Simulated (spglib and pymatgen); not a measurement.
Space group Cmcm (No. 63); a = 5.527 Å, b = 7.934 Å, c = 6.567 Å, α = β = γ = 90.00°

```tsv
atom	site	symmetry	x	y	z
Cu	4a	2/m..	0.0000	0.0000	0.0000
Se	4c	m2m	0.0000	0.6517	0.2500
O	8f	m..	0.0000	0.2374	0.5369
O	8g	..m	0.2549	0.0287	0.2500
```

In the conventional cell, repeated periodically, the Se atom at (0.0000, 0.6517, 0.2500) of the first cell is replaced by Sc; no atom relaxes.

Problem. What space group results, and how do the sites split?

Solution. Orthorhombic, point group mm2 (order 4, from 8), Pearson symbol oP24. (No energy is implied.) Sites in one of the equivalent settings:

Space group Pmm2 (No. 25); a = 5.527 Å, b = 6.567 Å, c = 7.934 Å, α = 90.00°, β = 90.00°, γ = 90.00°

```json
[
 {"atom": "Cu", "site": "2g", "symmetry": "m..", "x": "0.0000", "y": "0.2500", "z": "0.0000"},
 {"atom": "Se", "site": "1c", "symmetry": "mm2", "x": "0.5000", "y": "0.0000", "z": "0.1517"},
 {"atom": "Se", "site": "1d", "symmetry": "mm2", "x": "0.5000", "y": "0.5000", "z": "0.8483"},
 {"atom": "O", "site": "2h", "symmetry": "m..", "x": "0.5000", "y": "0.2131", "z": "0.2626"},
 {"atom": "O", "site": "2h", "symmetry": "m..", "x": "0.5000", "y": "0.2869", "z": "0.7374"},
 {"atom": "O", "site": "2f", "symmetry": ".m.", "x": "0.2549", "y": "0.5000", "z": "0.9713"},
 {"atom": "O", "site": "2e", "symmetry": ".m.", "x": "0.2549", "y": "0.0000", "z": "0.0287"},
 {"atom": "Cu", "site": "2h", "symmetry": "m..", "x": "0.5000", "y": "0.2500", "z": "0.5000"},
 {"atom": "Se", "site": "1a", "symmetry": "mm2", "x": "0.0000", "y": "0.0000", "z": "0.6517"},
 {"atom": "Sc", "site": "1b", "symmetry": "mm2", "x": "0.0000", "y": "0.5000", "z": "0.3483"},
 {"atom": "O", "site": "2g", "symmetry": "m..", "x": "0.0000", "y": "0.2131", "z": "0.7626"},
 {"atom": "O", "site": "2g", "symmetry": "m..", "x": "0.0000", "y": "0.2869", "z": "0.2374"},
 {"atom": "O", "site": "2f", "symmetry": ".m.", "x": "0.2451", "y": "0.5000", "z": "0.4713"},
 {"atom": "O", "site": "2e", "symmetry": ".m.", "x": "0.2451", "y": "0.0000", "z": "0.5287"}
]
```

Coordinates from mp-554109 of the Materials Project (computed, not measured). Analysis: spglib and pymatgen, 0.01 Å.
